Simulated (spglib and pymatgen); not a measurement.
**MgMnB2O5 structure problem**

MgMnB₂O₅: triclinic, a = 3.2323 Å, b = 6.2547 Å, c = 9.5072 Å, α = 104.46°, β = 90.39°, γ = 91.80°.

Task: Give the spacings of the planes (2 -1 1) and (-2 2 3) and the angle between them.

Result: d(2 -1 1) = 1.565 Å, d(-2 2 3) = 1.257 Å, angle between normals 140.9°; both lie in the zone [-5 -8 2].

Task: Compute d for (-1 1 2) and (-2 3 3) and their interplanar angle.

Result: d(-1 1 2) = 2.339 Å, d(-2 3 3) = 1.126 Å, angle between normals 11.2°; both lie in the zone [-3 -1 -1].

Task: Compute d for (0 1 -1) and (1 2 -2) and their interplanar angle.

Result: d(0 1 -1) = 5.762 Å, d(1 2 -2) = 2.126 Å, angle between normals 41.1°; both lie in the zone [0 -1 -1].

Structure: Materials Project mp-1222009, relaxed with DFT. (spglib and pymatgen; tolerance 0.01 Å.)
